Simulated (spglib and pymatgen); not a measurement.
Film: K2Cu(ClF)2, Cmce (No. 64), a = 14.9375 Å, b = 6.3382 Å, c = 6.3373 Å, α = β = γ = 90.00°.

Substrate: TiO2, P4₂/mnm (No. 136), a = b = 4.5998 Å, c = 2.9592 Å, α = β = γ = 90.00°; face (110).

How well do low-index faces of K2Cu(ClF)2 match TiO2 (110)? Give a small common cell within about 3 % in length and 1 % in angle.

This is not unique; one that fits is lattice matching after Zur and McGill, cells up to 250 Å², about 3 % in length and 1 % in angle, strain as put on the film; geometry alone, chemistry at the interface ignored.

```
film face  film meshes  substrate meshes  area (Å²)  side 1 (Å)  side 2 (Å)  angle (°)  strain 1 (%)  strain 2 (%)
---------  -----------  ----------------  ---------  ----------  ----------  ---------  ------------  ------------
(100)                5                11      211.8        6.51       32.55       90.0          +2.6          +2.7
(010)                1                 5       96.3        6.51       14.80       90.0          +2.6          -0.9
(001)                2                 5       96.3        6.51       14.80       90.0          +2.6          -0.9
(110)                3                 8      154.0        6.51       23.67       90.0          +2.6          -2.7
```

TiO2: Structure: Materials Project mp-2657, relaxed with DFT.

The structure is the DFT-relaxed one (GGA, GGA+U or r2SCAN) of Materials Project entry mp-1023132. Worked out with spglib and pymatgen to 0.01 Å.
